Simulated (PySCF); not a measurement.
Worked example: oscillator strength and radiative lifetime

Si(H)2(Cl)(OH) (ClH3OSi), SMILES [SiH2](O)Cl.

Coordinates come from a r2SCAN-D4/def2-TZVP optimisation. One conformer was computed; it need not be the lowest.

TDDFT-PBE0/def2-SVPD run with PySCF puts the first singlet state with f over 0.02 at 8.04 eV (vertical), with the transition dipole (-0.276, 0.314, 0.010) in atomic units.

Task: Find the oscillator strength, the wavelength and the radiative lifetime that this transition would have in vacuum if emission retraced absorption.

Result: 
|μ|² = 0.1749 au, so |μ| = 1.06 D. ΔE = 8.04/27.211 = 0.2955 hartree. f = (2/3) ΔE |μ|² = 0.034 (the program prints 0.034).
λ = 1239.84/8.04 = 154 nm; ν = 64847 cm⁻¹.
Einstein's coefficient A = 0.6670 ν² f s⁻¹ (ν in cm⁻¹) = 9.7e7 s⁻¹, so τ = 1/A = 10 ns. This state is S3; the lower singlets have f = 0.001, 0.017. The figure is the radiative limit of this one transition; relaxation, internal conversion, crossing to triplets and a medium change what is measured.
